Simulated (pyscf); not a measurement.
Structures and frequencies: ωB97X-D3(BJ)/def2-SVP in PySCF.

SMILES: [GeH2]([GeH3])[F]
```xyz
8

F      0.4337     2.0038    -2.0052
Ge    -0.0946     1.4436    -0.4293
Ge    -0.0326    -0.9555    -0.5294
H      0.8887     2.0455     0.5869
H     -1.5043     2.0204    -0.2257
H     -0.9708    -1.4522    -1.6364
H     -0.4882    -1.5377     0.8179
H      1.3990    -1.4220    -0.8222
```
Charge 0, spin multiplicity 1.

What are the homolytic bond dissociation enthalpies (298 K) of F–GeH₂–GeH₃ (SMILES [F][GeH2][GeH3]) at ωB97M-D3(BJ)/def2-TZVP, weakest first?

Ge–Ge to F–GeH₂• + GeH₃•: 280.6 kJ/mol; Ge–H to F–GeH•–GeH₃ + H•: 338.9 kJ/mol; Ge–H to F–GeH₂–GeH₂• + H•: 342.6 kJ/mol; F–Ge to F• + •H₂Ge–GeH₃: 508.7 kJ/mol. Ring and multiple bonds, and those that leave no two simple radicals, are not listed. Other isomers of •H₂Ge–GeH₃, F–GeH•–GeH₃, F–GeH₂–GeH₂• were not searched in full and may lie lower. Left out: the spin-orbit lowering of F. Elements up to Kr have no core potential and no relativistic terms here.
